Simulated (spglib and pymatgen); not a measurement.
## RbFeI4 structure problem

Space group P2₁/c (No. 14); a = 7.358 Å, b = 18.215 Å, c = 8.345 Å, α = γ = 90.00°, β = 107.58°

| atom | site | symmetry | x | y | z |
|---|---|---|---|---|---|
| Rb | 4e | 1 | 0.1861 | 0.1282 | 0.2956 |
| Fe | 4e | 1 | 0.1824 | 0.8717 | 0.2975 |
| I | 4e | 1 | 0.6363 | 0.2520 | 0.1492 |
| I | 4e | 1 | 0.2703 | 0.5532 | 0.0705 |
| I | 4e | 1 | 0.2649 | 0.9472 | 0.0721 |
| I | 4e | 1 | 0.1756 | 0.3418 | 0.2935 |

Q: List the strongest reflections for neutron radiation (λ = 1.5401 Å).

A: Simulated powder pattern, neutron, λ = 1.5401 Å (kinematic, ideal powder, no thermal factors, coherent scattering alone; the 30 strongest lines at most, above 1 %, up to 2θ = 90°):

```json
[
 {"2θ (°)": "14.77", "d (Å)": "5.991", "I/Imax (%)": "44", "hkl": "(021)"},
 {"2θ (°)": "14.89", "d (Å)": "5.943", "I/Imax (%)": "41", "hkl": "(-1 1 1)"},
 {"2θ (°)": "19.47", "d (Å)": "4.554", "I/Imax (%)": "39", "hkl": "(040)"},
 {"2θ (°)": "19.82", "d (Å)": "4.474", "I/Imax (%)": "36", "hkl": "(111)"},
 {"2θ (°)": "22.09", "d (Å)": "4.020", "I/Imax (%)": "38", "hkl": "(-1 0 2)"},
 {"2θ (°)": "22.33", "d (Å)": "3.977", "I/Imax (%)": "35", "hkl": "(002)"},
 {"2θ (°)": "23.26", "d (Å)": "3.819", "I/Imax (%)": "53", "hkl": "(140)"},
 {"2θ (°)": "24.17", "d (Å)": "3.678", "I/Imax (%)": "41", "hkl": "(-1 2 2)"},
 {"2θ (°)": "25.37", "d (Å)": "3.507", "I/Imax (%)": "100", "hkl": "(200)"},
 {"2θ (°)": "26.56", "d (Å)": "3.352", "I/Imax (%)": "32", "hkl": "(-1 3 2)"},
 {"2θ (°)": "26.76", "d (Å)": "3.327", "I/Imax (%)": "37", "hkl": "(032)"},
 {"2θ (°)": "27.56", "d (Å)": "3.233", "I/Imax (%)": "80", "hkl": "(150)"},
 {"2θ (°)": "29.61", "d (Å)": "3.014", "I/Imax (%)": "59", "hkl": "(-1 4 2)"},
 {"2θ (°)": "29.79", "d (Å)": "2.996", "I/Imax (%)": "64", "hkl": "(042)"},
 {"2θ (°)": "30.04", "d (Å)": "2.972", "I/Imax (%)": "32", "hkl": "(-2 2 2)"},
 {"2θ (°)": "30.58", "d (Å)": "2.920", "I/Imax (%)": "32", "hkl": "(122)"},
 {"2θ (°)": "43.28", "d (Å)": "2.088", "I/Imax (%)": "70", "hkl": "(-3 4 2)"},
 {"2θ (°)": "43.33", "d (Å)": "2.086", "I/Imax (%)": "81", "hkl": "(-1 0 4)"},
 {"2θ (°)": "43.46", "d (Å)": "2.080", "I/Imax (%)": "68", "hkl": "(340)"},
 {"2θ (°)": "43.94", "d (Å)": "2.058", "I/Imax (%)": "71", "hkl": "(242)"},
 {"2θ (°)": "45.75", "d (Å)": "1.981", "I/Imax (%)": "55", "hkl": "(-1 8 2)+(-3 3 3)"},
 {"2θ (°)": "45.87", "d (Å)": "1.976", "I/Imax (%)": "44", "hkl": "(082)"},
 {"2θ (°)": "50.41", "d (Å)": "1.808", "I/Imax (%)": "32", "hkl": "(-3 0 4)"},
 {"2θ (°)": "62.43", "d (Å)": "1.486", "I/Imax (%)": "39", "hkl": "(-4 4 4)"},
 {"2θ (°)": "63.65", "d (Å)": "1.460", "I/Imax (%)": "35", "hkl": "(244)"},
 {"2θ (°)": "68.29", "d (Å)": "1.372", "I/Imax (%)": "30", "hkl": "(-1 10 4)"},
 {"2θ (°)": "77.79", "d (Å)": "1.226", "I/Imax (%)": "33", "hkl": "(-6 0 2)+(294)"},
 {"2θ (°)": "78.81", "d (Å)": "1.213", "I/Imax (%)": "33", "hkl": "(502)"},
 {"2θ (°)": "80.39", "d (Å)": "1.193", "I/Imax (%)": "30", "hkl": "(146)"},
 {"2θ (°)": "81.13", "d (Å)": "1.184", "I/Imax (%)": "34", "hkl": "(-2 8 6)+(-6 4 2)"}
]
```

Structure: Materials Project mp-1209403, relaxed with DFT. Analysis: spglib and pymatgen, 0.01 Å.
